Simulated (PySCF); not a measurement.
Gas-phase reaction: 2 Ga2O + O2 + 4 H = 4 GaOH

Method: PySCF energies (xtb for GFN2) plus ideal-gas RRHO corrections (1 bar). † marks an energy on the PBE0/def2-TZVP geometry and frequencies; other levels use their own. MP2 and CCSD(T) freeze the core. 6-31G* has spherical d functions here. Open shells (unrestricted): O2 (multiplicity 3), H (multiplicity 2); the rest are closed-shell singlets. GFN2 has no spin-polarisation term. Ga: all electrons, no relativistic terms. GaOH: computed as isolated molecules; such fragments, hydroxides, amides, oligomers or adducts are transient or little studied in the gas. MP2 isn't extrapolated to the basis-set limit. CCSD(T) isn't extrapolated to the basis-set limit. Warning, point group unlike the PBE0 one: GaOH (GFN2-xTB).

```
level                ΔH°(298 K), kJ
-------------------  --------------
BLYP/def2-TZVP†                   ?
CCSD(T)/def2-SVP†             -1151
CCSD(T)/def2-TZVPP†           -1259
GFN2-xTB                      -1840
HF/6-31G*                         ?
HF/def2-TZVP†                     ?
MP2/def2-SVP†                 -1114
MP2/def2-TZVPP†                   ?
PBE0/def2-QZVP†               -1237
PBE0/def2-SVP†                -1164
LDA/def2-TZVP†                -1329
```

Q: Fill in the missing entries.

A: 
- BLYP/def2-TZVP†, ΔH°(298 K), kJ: -1215
- HF/6-31G*, ΔH°(298 K), kJ: -921
- HF/def2-TZVP†, ΔH°(298 K), kJ: -993
- MP2/def2-TZVPP†, ΔH°(298 K), kJ: -1232
